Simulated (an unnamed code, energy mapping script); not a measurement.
# RbGdSe2: energy mapping under LDA+U (4.8 eV), part 2 of 2

Aim: the exchange couplings of RbGdSe2 from the energies of a few collinear orders, and the ordering temperature that they give.

LDA with U = 4.8 eV on Gd f, ortho-atomic projectors, SCF threshold 1e-05 eV, k-point spacing 0.4 1/Å, anderson mixing with step 0.5; plane waves, U on orthogonalised atomic orbitals unless named otherwise, collinear spin, no spin–orbit coupling.

So far. Step 3 (Parallel start in cell A (8 atoms)): The run ends ferromagnetic. Step 4 (Order 2: compensated +−, cell A of 8 atoms): The run ends antiferromagnetic, 0.97 meV a magnetic atom below the parallel order of its cell.

**5. Parallel start in cell B (12 atoms)**

A new cell needs its own zero of energy.

Contents of input.yaml:

```yaml
crystal:
  lattice:
    - [-6.37095, -3.678269697, 0.0]
    - [-6.37095, 3.678269697, 0.0]
    - [-2.12365, -1.226089899, -7.896333333]
  atoms:
    - { symbol: Rb, position: [0.666666667, 0.666666667, 0.0] }
    - { symbol: Rb, position: [0.333333333, 0.333333333, 0.0] }
    - { symbol: Rb, position: [0.0, 0.0, 0.0] }
    - { symbol: Gd, position: [0.166666667, 0.666666667, 0.5], spin: 7.0 }
    - { symbol: Gd, position: [0.833333333, 0.333333333, 0.5], spin: 7.0 }
    - { symbol: Gd, position: [0.5, 0.0, 0.5], spin: 7.0 }
    - { symbol: Se, position: [0.899806667, 0.666666667, 0.30058] }
    - { symbol: Se, position: [0.566473333, 0.333333333, 0.30058] }
    - { symbol: Se, position: [0.23314, 0.0, 0.30058] }
    - { symbol: Se, position: [0.433526667, 0.666666667, 0.69942] }
    - { symbol: Se, position: [0.100193333, 0.333333333, 0.69942] }
    - { symbol: Se, position: [0.76686, 0.0, 0.69942] }
magnetization:
  spin_polarized: true
kpoints:
  mp_grid: { grid: [3, 3, 2] }
hamiltonian:
  xc: lda
  hubbard:
    sites:
      - { species: Gd, l: f, u_eff: 4.8 }
      - { site: 3, l: f, u_eff: 4.8, starting_ns: [{ spin: up, occupation_matrix: gd2_major }, { spin: down, occupation_matrix: gd2_minor }] }
      - { site: 4, l: f, u_eff: 4.8, starting_ns: [{ spin: up, occupation_matrix: gd2_major }, { spin: down, occupation_matrix: gd2_minor }] }
      - { site: 5, l: f, u_eff: 4.8, starting_ns: [{ spin: up, occupation_matrix: gd2_major }, { spin: down, occupation_matrix: gd2_minor }] }
    projectors: ortho-atomic
    occupation_matrices:
      gd2_major:
        matrix:
          - [0.999, 0.0, 0.0, 0.0, 0.0, 0.0, 0.0]
          - [0.0, 0.999, 0.0, 0.0, 0.0, 0.0, 0.0]
          - [0.0, 0.0, 0.999, 0.0, 0.0, 0.0, 0.0]
          - [0.0, 0.0, 0.0, 0.999, 0.0, 0.0, 0.0]
          - [0.0, 0.0, 0.0, 0.0, 0.999, 0.0, 0.0]
          - [0.0, 0.0, 0.0, 0.0, 0.0, 0.999, 0.0]
          - [0.0, 0.0, 0.0, 0.0, 0.0, 0.0, 0.999]
      gd2_minor:
        matrix:
          - [0.007, 0.0, 0.0, 0.0, 0.0, 0.0, 0.007]
          - [0.0, 0.005, 0.0, 0.0, -0.003, 0.0, 0.0]
          - [0.0, 0.0, 0.005, -0.003, 0.0, 0.0, 0.0]
          - [0.0, 0.0, -0.003, 0.011, 0.0, 0.0, 0.0]
          - [0.0, -0.003, 0.0, 0.0, 0.011, 0.0, 0.0]
          - [0.0, 0.0, 0.0, 0.0, 0.0, 0.005, 0.0]
          - [0.007, 0.0, 0.0, 0.0, 0.0, 0.0, 0.01]
scf:
  occupations: { method: fermi_dirac, width: 0.05 }
  convergence: { dr2_threshold: 1.0e-05 }
  mixing: { algorithm: anderson, beta: 0.5 }
output:
  eigenvalues: true
```

Run with:

```bash
dft run input.yaml --threads 4 --pin off --max-ram 8192MiB --backend cpu --events-out ev --progress --plain --runs-dir out
```

Numbers of over 12 decimals in the logs are rounded to 6 here.

What it wrote:

```text
[...]
Crystal: 12 atoms, lattice volume = 370.086 Å³
Basis set: ecut = 420 eV, 7253 PW (Γ)
Bands: 119, of which v1, the nominal top of the filled ones, is band 89 counted from 1 (88 counted from 0)
Symmetry: 12 space group operations
[...]
k-points: 8 of 18
[...]
Starting moments: Σ|m| = 21 μB on 3 of 12 sites
[...]
k-point 0 ↑: bands = [... 85 lower, 4.6682, 4.9007, 4.9007, 5.2431, 5.2431, 5.6195, 5.6195, 5.6210, ... 26 higher]
  k-point 1 ↑: bands = [... 85 lower, 4.6667, 4.9021, 4.9021, 5.2894, 5.2894, 5.5966, 5.5966, 5.6454, ... 26 higher]
  k-point 2 ↑: bands = [... 85 lower, 5.0004, 5.0084, 5.1891, 5.3260, 5.3286, 5.4524, 5.4898, 5.6401, ... 26 higher]
  k-point 7 ↓: bands = [... 85 lower, 9.9719, 9.9727, 9.9785, 9.9785, 9.9819, 10.0206, 10.0225, 10.0225, ... 26 higher]
Occupation matrices written to <dir>
[key lines of the parts left out:]
SCF converged after 12 iterations
Magnetization: 21.0000 μB (99.0000 up, 78.0000 down)
Free energy (F): -69212.735095 eV
Fermi energy:    7.881836 eV
```

The job ended after 19 s (4 threads of Arm Neoverse V1, shared host; peak memory 1.6 GiB; 73 s of CPU time).

The run ends ferromagnetic. For each magnetic atom its energy differs from the parallel run of the first cell by -7.88 meV, an error that one common reference would have brought in.

**6. Run 4 (uncompensated ++−; cell B, 12 atoms)**

This order reverses 4 of the 6 neighbours at 4.25 Å, 0 of the 6 neighbours at 7.36 Å and 2.67 of the 6 neighbours at 8.27 Å, counted for an average magnetic atom.

input.yaml: that of step 5 with these lines changed.

```diff
@@ -11,3 +11,3 @@
     - { symbol: Gd, position: [0.833333333, 0.333333333, 0.5], spin: 7.0 }
-    - { symbol: Gd, position: [0.5, 0.0, 0.5], spin: 7.0 }
+    - { symbol: Gd, position: [0.5, 0.0, 0.5], spin: -7.0 }
     - { symbol: Se, position: [0.899806667, 0.666666667, 0.30058] }
@@ -29,3 +29,3 @@
       - { site: 4, l: f, u_eff: 4.8, starting_ns: [{ spin: up, occupation_matrix: gd2_major }, { spin: down, occupation_matrix: gd2_minor }] }
-      - { site: 5, l: f, u_eff: 4.8, starting_ns: [{ spin: up, occupation_matrix: gd2_major }, { spin: down, occupation_matrix: gd2_minor }] }
+      - { site: 5, l: f, u_eff: 4.8, starting_ns: [{ spin: up, occupation_matrix: gd2_minor }, { spin: down, occupation_matrix: gd2_major }] }
     projectors: ortho-atomic
```

What it wrote:

```text
[...]
Crystal: 12 atoms, lattice volume = 370.086 Å³
Basis set: ecut = 420 eV, 7253 PW (Γ)
Bands: 119, of which v1, the nominal top of the filled ones, is band 89 counted from 1 (88 counted from 0)
Symmetry: 4 space group operations
[...]
k-points: 8 of 18
[...]
Starting moments: Σ|m| = 21 μB on 3 of 12 sites
[...]
k-point 0 ↑: bands = [... 85 lower, 5.6720, 5.6773, 5.8045, 5.8383, 6.6796, 6.9819, 6.9819, 9.5516, ... 26 higher]
  k-point 1 ↑: bands = [... 85 lower, 5.6471, 5.7102, 5.7404, 5.7991, 5.8404, 6.8609, 6.8610, 9.6928, ... 26 higher]
  k-point 2 ↑: bands = [... 85 lower, 5.6733, 5.7664, 5.9658, 6.1577, 6.2583, 6.4674, 6.6610, 8.9374, ... 26 higher]
  k-point 7 ↓: bands = [... 85 lower, 8.9884, 9.0063, 9.1237, 9.9165, 9.9496, 9.9524, 9.9726, 9.9776, ... 26 higher]
Occupation matrices written to <dir>
[key lines of the parts left out:]
SCF converged after 11 iterations
Magnetization: 7.0000 μB (92.0000 up, 85.0000 down)
Free energy (F): -69212.738224 eV
Fermi energy:    7.908837 eV
```

Run time: 16 s. Hardware: 4 threads; peak memory 1.5 GiB; 60 s of CPU time.

The run ends ferrimagnetic, 1.04 meV a magnetic atom below the parallel order of its cell.

**7. Parallel start in cell C (12 atoms)**

The parallel order again, as the reference for this cell.

This run holds the same structure in another cell (a 7.357 → 4.247 Å, b 7.357 → 8.268 Å, c 8.268 → 11.237 Å, α 81.5 → 78.8°, β 72.7 → 79.1°, γ 60.0 → 75.1°).

Contents of input.yaml:

```yaml
crystal:
  lattice:
    - [-4.2473, 0.0, 0.0]
    - [-2.12365, 1.226089899, 7.896333333]
    - [-2.12365, 11.034809091, 0.0]
  atoms:
    - { symbol: Rb, position: [0.0, 0.0, 0.0] }
    - { symbol: Rb, position: [0.333333333, 0.0, 0.333333333] }
    - { symbol: Rb, position: [0.666666667, 0.0, 0.666666667] }
    - { symbol: Gd, position: [0.333333333, 0.5, 0.833333333], spin: 7.0 }
    - { symbol: Gd, position: [0.666666667, 0.5, 0.166666667], spin: 7.0 }
    - { symbol: Gd, position: [0.0, 0.5, 0.5], spin: 7.0 }
    - { symbol: Se, position: [0.689146667, 0.69942, 0.922286667] }
    - { symbol: Se, position: [0.02248, 0.69942, 0.25562] }
    - { symbol: Se, position: [0.355813333, 0.69942, 0.588953333] }
    - { symbol: Se, position: [0.97752, 0.30058, 0.74438] }
    - { symbol: Se, position: [0.310853333, 0.30058, 0.077713333] }
    - { symbol: Se, position: [0.644186667, 0.30058, 0.411046667] }
magnetization:
  spin_polarized: true
kpoints:
  mp_grid: { grid: [4, 4, 4] }
hamiltonian:
  xc: lda
  hubbard:
    sites:
      - { species: Gd, l: f, u_eff: 4.8 }
      - { site: 3, l: f, u_eff: 4.8, starting_ns: [{ spin: up, occupation_matrix: gd2_major }, { spin: down, occupation_matrix: gd2_minor }] }
      - { site: 4, l: f, u_eff: 4.8, starting_ns: [{ spin: up, occupation_matrix: gd2_major }, { spin: down, occupation_matrix: gd2_minor }] }
      - { site: 5, l: f, u_eff: 4.8, starting_ns: [{ spin: up, occupation_matrix: gd2_major }, { spin: down, occupation_matrix: gd2_minor }] }
    projectors: ortho-atomic
    occupation_matrices:
      gd2_major:
        matrix:
          - [0.999, 0.0, 0.0, 0.0, 0.0, 0.0, 0.0]
          - [0.0, 0.999, 0.0, 0.0, 0.0, 0.0, 0.0]
          - [0.0, 0.0, 0.999, 0.0, 0.0, 0.0, 0.0]
          - [0.0, 0.0, 0.0, 0.999, 0.0, 0.0, 0.0]
          - [0.0, 0.0, 0.0, 0.0, 0.999, 0.0, 0.0]
          - [0.0, 0.0, 0.0, 0.0, 0.0, 0.999, 0.0]
          - [0.0, 0.0, 0.0, 0.0, 0.0, 0.0, 0.999]
      gd2_minor:
        matrix:
          - [0.007, 0.0, 0.0, 0.0, 0.0, 0.0, 0.007]
          - [0.0, 0.005, 0.0, 0.0, -0.003, 0.0, 0.0]
          - [0.0, 0.0, 0.005, -0.003, 0.0, 0.0, 0.0]
          - [0.0, 0.0, -0.003, 0.011, 0.0, 0.0, 0.0]
          - [0.0, -0.003, 0.0, 0.0, 0.011, 0.0, 0.0]
          - [0.0, 0.0, 0.0, 0.0, 0.0, 0.005, 0.0]
          - [0.007, 0.0, 0.0, 0.0, 0.0, 0.0, 0.01]
scf:
  occupations: { method: fermi_dirac, width: 0.05 }
  convergence: { dr2_threshold: 1.0e-05 }
  mixing: { algorithm: anderson, beta: 0.5 }
output:
  eigenvalues: true
```

What it wrote:

```text
[...]
Crystal: 12 atoms, lattice volume = 370.086 Å³
Basis set: ecut = 420 eV, 7211 PW (Γ)
Bands: 119, of which v1, the nominal top of the filled ones, is band 89 counted from 1 (88 counted from 0)
Symmetry: 12 space group operations
[...]
k-points: 24 of 64
[...]
Starting moments: Σ|m| = 21 μB on 3 of 12 sites
[...]
k-point 0 ↑: bands = [... 85 lower, 4.7719, 5.2437, 5.2440, 5.2552, 5.2552, 5.4736, 5.4736, 6.2781, ... 26 higher]
  k-point 1 ↑: bands = [... 85 lower, 4.8809, 5.1810, 5.2719, 5.3358, 5.4250, 5.4252, 5.4777, 5.9843, ... 26 higher]
  k-point 2 ↑: bands = [... 85 lower, 5.0341, 5.0341, 5.3439, 5.3439, 5.4714, 5.5180, 5.8173, 5.9186, ... 26 higher]
  k-point 23 ↓: bands = [... 85 lower, 9.9564, 9.9564, 9.9627, 9.9627, 9.9640, 10.0156, 10.0156, 10.0262, ... 26 higher]
Occupation matrices written to <dir>
[key lines of the parts left out:]
SCF converged after 12 iterations
Magnetization: 21.0000 μB (99.0000 up, 78.0000 down)
Free energy (F): -69212.711936 eV
Fermi energy:    7.787835 eV
```

It took 62 s on 4 threads; peak memory 2.4 GiB; 4 min of CPU time.

The run ends ferromagnetic. For each magnetic atom its energy differs from the parallel run of the first cell by -0.16 meV, an error that one common reference would have brought in.

**8. Order 6: uncompensated ++−, cell C of 12 atoms**

This order reverses 2.67 of the 6 neighbours at 4.25 Å, 4 of the 6 neighbours at 7.36 Å and 1.33 of the 6 neighbours at 8.27 Å, counted for an average magnetic atom.

input.yaml: that of step 7 with these lines changed.

```diff
@@ -11,3 +11,3 @@
     - { symbol: Gd, position: [0.666666667, 0.5, 0.166666667], spin: 7.0 }
-    - { symbol: Gd, position: [0.0, 0.5, 0.5], spin: 7.0 }
+    - { symbol: Gd, position: [0.0, 0.5, 0.5], spin: -7.0 }
     - { symbol: Se, position: [0.689146667, 0.69942, 0.922286667] }
@@ -29,3 +29,3 @@
       - { site: 4, l: f, u_eff: 4.8, starting_ns: [{ spin: up, occupation_matrix: gd2_major }, { spin: down, occupation_matrix: gd2_minor }] }
-      - { site: 5, l: f, u_eff: 4.8, starting_ns: [{ spin: up, occupation_matrix: gd2_major }, { spin: down, occupation_matrix: gd2_minor }] }
+      - { site: 5, l: f, u_eff: 4.8, starting_ns: [{ spin: up, occupation_matrix: gd2_minor }, { spin: down, occupation_matrix: gd2_major }] }
     projectors: ortho-atomic
```

What it wrote:

```text
[...]
Crystal: 12 atoms, lattice volume = 370.086 Å³
Basis set: ecut = 420 eV, 7211 PW (Γ)
Bands: 119, of which v1, the nominal top of the filled ones, is band 89 counted from 1 (88 counted from 0)
Symmetry: 4 space group operations
[...]
k-points: 24 of 64
[...]
Starting moments: Σ|m| = 21 μB on 3 of 12 sites
[...]
k-point 0 ↑: bands = [... 85 lower, 6.2510, 6.2696, 6.2927, 6.3136, 6.6861, 6.9848, 6.9871, 9.0164, ... 26 higher]
  k-point 1 ↑: bands = [... 85 lower, 5.9793, 6.1980, 6.4317, 6.5478, 6.6075, 6.7100, 6.8912, 8.9986, ... 26 higher]
  k-point 2 ↑: bands = [... 85 lower, 5.8625, 5.9591, 6.1819, 6.6188, 6.6436, 6.7106, 6.7209, 8.9846, ... 26 higher]
  k-point 23 ↓: bands = [... 85 lower, 9.1680, 9.2348, 9.7591, 9.8220, 9.9450, 9.9498, 9.9573, 9.9634, ... 26 higher]
Occupation matrices written to <dir>
[key lines of the parts left out:]
SCF converged after 12 iterations
Magnetization: 7.0000 μB (92.0000 up, 85.0000 down)
Free energy (F): -69212.714053 eV
Fermi energy:    7.810996 eV
```

Wall time 65 s (4 threads); peak memory 2.4 GiB; 4.3 min of CPU time.

The run ends ferrimagnetic, 0.71 meV a magnetic atom below the parallel order of its cell.

**9. Run 7 (parallel; cell D, 16 atoms)**

The parallel order again, as the reference for this cell.

Contents of input.yaml:

```yaml
crystal:
  lattice:
    - [4.2473, 0.0, 0.0]
    - [-2.12365, 1.226089899, 7.896333333]
    - [0.0, -14.713078788, 0.0]
  atoms:
    - { symbol: Rb, position: [0.5, 0.0, 0.75] }
    - { symbol: Rb, position: [0.0, 0.0, 0.5] }
    - { symbol: Rb, position: [0.5, 0.0, 0.25] }
    - { symbol: Rb, position: [0.0, 0.0, 0.0] }
    - { symbol: Gd, position: [0.25, 0.5, 0.875], spin: 7.0 }
    - { symbol: Gd, position: [0.75, 0.5, 0.625], spin: 7.0 }
    - { symbol: Gd, position: [0.25, 0.5, 0.375], spin: 7.0 }
    - { symbol: Gd, position: [0.75, 0.5, 0.125], spin: 7.0 }
    - { symbol: Se, position: [0.84971, 0.69942, 0.808285] }
    - { symbol: Se, position: [0.34971, 0.69942, 0.558285] }
    - { symbol: Se, position: [0.84971, 0.69942, 0.308285] }
    - { symbol: Se, position: [0.34971, 0.69942, 0.058285] }
    - { symbol: Se, position: [0.65029, 0.30058, 0.941715] }
    - { symbol: Se, position: [0.15029, 0.30058, 0.691715] }
    - { symbol: Se, position: [0.65029, 0.30058, 0.441715] }
    - { symbol: Se, position: [0.15029, 0.30058, 0.191715] }
magnetization:
  spin_polarized: true
kpoints:
  mp_grid: { grid: [4, 4, 2] }
hamiltonian:
  xc: lda
  hubbard:
    sites:
      - { species: Gd, l: f, u_eff: 4.8 }
      - { site: 4, l: f, u_eff: 4.8, starting_ns: [{ spin: up, occupation_matrix: gd2_major }, { spin: down, occupation_matrix: gd2_minor }] }
      - { site: 5, l: f, u_eff: 4.8, starting_ns: [{ spin: up, occupation_matrix: gd2_major }, { spin: down, occupation_matrix: gd2_minor }] }
      - { site: 6, l: f, u_eff: 4.8, starting_ns: [{ spin: up, occupation_matrix: gd2_major }, { spin: down, occupation_matrix: gd2_minor }] }
      - { site: 7, l: f, u_eff: 4.8, starting_ns: [{ spin: up, occupation_matrix: gd2_major }, { spin: down, occupation_matrix: gd2_minor }] }
    projectors: ortho-atomic
    occupation_matrices:
      gd2_major:
        matrix:
          - [0.999, 0.0, 0.0, 0.0, 0.0, 0.0, 0.0]
          - [0.0, 0.999, 0.0, 0.0, 0.0, 0.0, 0.0]
          - [0.0, 0.0, 0.999, 0.0, 0.0, 0.0, 0.0]
          - [0.0, 0.0, 0.0, 0.999, 0.0, 0.0, 0.0]
          - [0.0, 0.0, 0.0, 0.0, 0.999, 0.0, 0.0]
          - [0.0, 0.0, 0.0, 0.0, 0.0, 0.999, 0.0]
          - [0.0, 0.0, 0.0, 0.0, 0.0, 0.0, 0.999]
      gd2_minor:
        matrix:
          - [0.007, 0.0, 0.0, 0.0, 0.0, 0.0, 0.007]
          - [0.0, 0.005, 0.0, 0.0, -0.003, 0.0, 0.0]
          - [0.0, 0.0, 0.005, -0.003, 0.0, 0.0, 0.0]
          - [0.0, 0.0, -0.003, 0.011, 0.0, 0.0, 0.0]
          - [0.0, -0.003, 0.0, 0.0, 0.011, 0.0, 0.0]
          - [0.0, 0.0, 0.0, 0.0, 0.0, 0.005, 0.0]
          - [0.007, 0.0, 0.0, 0.0, 0.0, 0.0, 0.01]
scf:
  occupations: { method: fermi_dirac, width: 0.05 }
  convergence: { dr2_threshold: 1.0e-05 }
  mixing: { algorithm: anderson, beta: 0.5 }
output:
  eigenvalues: true
```

What it wrote:

```text
[...]
Crystal: 16 atoms, lattice volume = 493.449 Å³
Basis set: ecut = 420 eV, 9629 PW (Γ)
Bands: 159, of which v1, the nominal top of the filled ones, is band 118 counted from 1 (117 counted from 0)
Symmetry: 16 space group operations
[...]
k-points: 14 of 32
[...]
Starting moments: Σ|m| = 28 μB on 4 of 16 sites
[...]
k-point 0 ↑: bands = [... 114 lower, 4.8808, 5.2435, 5.2438, 5.3356, 5.3356, 5.4251, 5.4251, 5.4712, ... 37 higher]
  k-point 1 ↑: bands = [... 114 lower, 5.1127, 5.1127, 5.3039, 5.3039, 5.3379, 5.3379, 5.4795, 5.4795, ... 37 higher]
  k-point 2 ↑: bands = [... 114 lower, 4.9368, 5.2661, 5.2664, 5.3379, 5.4001, 5.4111, 5.4234, 5.4532, ... 37 higher]
  k-point 13 ↓: bands = [... 114 lower, 9.9573, 9.9573, 9.9581, 9.9581, 9.9609, 9.9609, 10.0154, 10.0154, ... 37 higher]
Occupation matrices written to <dir>
[key lines of the parts left out:]
SCF converged after 11 iterations
Magnetization: 28.0000 μB (132.0000 up, 104.0000 down)
Free energy (F): -92283.615105 eV
Fermi energy:    7.788818 eV
```

The job ended after 61 s (4 threads; peak memory 2.9 GiB).

The run ends ferromagnetic. For each magnetic atom its energy differs from the parallel run of the first cell by 0.04 meV, an error that one common reference would have brought in.

**10. Run 8 (compensated ++−−; cell D, 16 atoms)**

This order reverses 2 of the 6 neighbours at 4.25 Å, 4 of the 6 neighbours at 7.36 Å and 1 of the 6 neighbours at 8.27 Å, counted for an average magnetic atom.

input.yaml: that of step 9 with these lines changed.

```diff
@@ -12,4 +12,4 @@
     - { symbol: Gd, position: [0.75, 0.5, 0.625], spin: 7.0 }
-    - { symbol: Gd, position: [0.25, 0.5, 0.375], spin: 7.0 }
-    - { symbol: Gd, position: [0.75, 0.5, 0.125], spin: 7.0 }
+    - { symbol: Gd, position: [0.25, 0.5, 0.375], spin: -7.0 }
+    - { symbol: Gd, position: [0.75, 0.5, 0.125], spin: -7.0 }
     - { symbol: Se, position: [0.84971, 0.69942, 0.808285] }
@@ -33,4 +33,4 @@
       - { site: 5, l: f, u_eff: 4.8, starting_ns: [{ spin: up, occupation_matrix: gd2_major }, { spin: down, occupation_matrix: gd2_minor }] }
-      - { site: 6, l: f, u_eff: 4.8, starting_ns: [{ spin: up, occupation_matrix: gd2_major }, { spin: down, occupation_matrix: gd2_minor }] }
-      - { site: 7, l: f, u_eff: 4.8, starting_ns: [{ spin: up, occupation_matrix: gd2_major }, { spin: down, occupation_matrix: gd2_minor }] }
+      - { site: 6, l: f, u_eff: 4.8, starting_ns: [{ spin: up, occupation_matrix: gd2_minor }, { spin: down, occupation_matrix: gd2_major }] }
+      - { site: 7, l: f, u_eff: 4.8, starting_ns: [{ spin: up, occupation_matrix: gd2_minor }, { spin: down, occupation_matrix: gd2_major }] }
     projectors: ortho-atomic
```

What it wrote:

```text
[...]
Crystal: 16 atoms, lattice volume = 493.449 Å³
Basis set: ecut = 420 eV, 9629 PW (Γ)
Bands: 159, of which v1, the nominal top of the filled ones, is band 118 counted from 1 (117 counted from 0)
Symmetry: 4 space group operations
[...]
k-points: 14 of 32
[...]
Starting moments: Σ|m| = 28 μB on 4 of 16 sites
[...]
k-point 0 ↑: bands = [... 114 lower, 6.5427, 6.6784, 6.9576, 6.9624, 8.9987, 9.2947, 9.5572, 9.5784, ... 37 higher]
  k-point 1 ↑: bands = [... 114 lower, 6.6255, 6.7131, 6.7251, 6.8193, 8.9991, 9.2623, 9.6064, 9.8111, ... 37 higher]
  k-point 2 ↑: bands = [... 114 lower, 6.4682, 6.6009, 6.8981, 6.9031, 8.8158, 9.1702, 9.4141, 9.7862, ... 37 higher]
  k-point 13 ↓: bands = [... 114 lower, 6.0145, 6.0270, 6.1380, 6.1516, 9.0700, 9.1089, 9.4682, 9.5057, ... 37 higher]
Occupation matrices written to <dir>
[key lines of the parts left out:]
SCF converged after 12 iterations
Magnetization: 0.0000 μB (118.0000 up, 118.0000 down)
Free energy (F): -92283.617587 eV
Fermi energy:    7.813912 eV
```

Wall time 45 s (4 threads); peak memory 2.9 GiB; 3 min of CPU time.

The run ends antiferromagnetic, 0.62 meV a magnetic atom below the parallel order of its cell.

**11. From energies to couplings**

Each energy difference is a sum of couplings weighted by the pairs that the order reverses. A few near shells are fitted to the differences by least squares. Energies are those extrapolated to zero occupation width, not the free energies F.

The orders side by side; each is measured from the parallel order in the same cell and on the same mesh:

```tsv
order	atoms	energy (meV a magnetic atom)	moments (μB)	moments kept as typed	opposed neighbours at 4.25, 7.36, 8.27 Å
parallel in cell A	8	0.00	7.00	yes	0, 0, 0
compensated +− in cell A	8	-0.97	7.00	yes	4, 4, 2
parallel in cell B	12	0.00	7.00	yes	0, 0, 0
uncompensated ++− in cell B	12	-1.04	7.00	yes	4, 0, 2.67
parallel in cell C	12	0.00	7.00	yes	0, 0, 0
uncompensated ++− in cell C	12	-0.71	7.00	yes	2.67, 4, 1.33
parallel in cell D	16	0.00	7.00	yes	0, 0, 0
compensated ++−− in cell D	16	-0.62	7.00	yes	2, 4, 1
```

Couplings from the energies, with E = −Σ J e·e over ordered pairs:

```tsv
pair	distance (Å)	neighbours	J (meV)
Gd–Gd	4.25	6	0.0304
Gd–Gd	7.36	6	-0.0307
Gd–Gd	8.27	6	-0.241
```

These couplings were fitted anew from the same energies, with the last shell of the script's first fit left out.

A numerical setting here is looser than careful runs use (SCF threshold 1e-05 eV and k-point spacing 0.4 1/Å); how much that matters here was not tested apart from the other changes.

The first set of runs (PBE+U (6 eV)) serves for comparison.

```tsv
quantity	this set	first set
J at 4.25 Å, meV	0.0304	0.0237
J at 7.36 Å, meV	-0.0307	-0.0302
J at 8.27 Å, meV	-0.241	-0.200
```

The coupling that led in the first set goes from -0.200 to -0.241 meV.

[Logs and program files are shortened in this print: banners, set-up blocks, solver, clock and traceback lines can be left out without a mark of their own.]

[Logs are printed without paths, hosts, clocks, repeated set-up lines and the standing remarks that a program may print on its own settings, such as how far it seeks lower states.]

[Hosts, paths, dates, database ids (printed as entryN), source tags and the programs' standing remarks are cut or masked in the printed files.]

[Where a cell is said to come from a database of computed structures, the database is the Materials Project.]
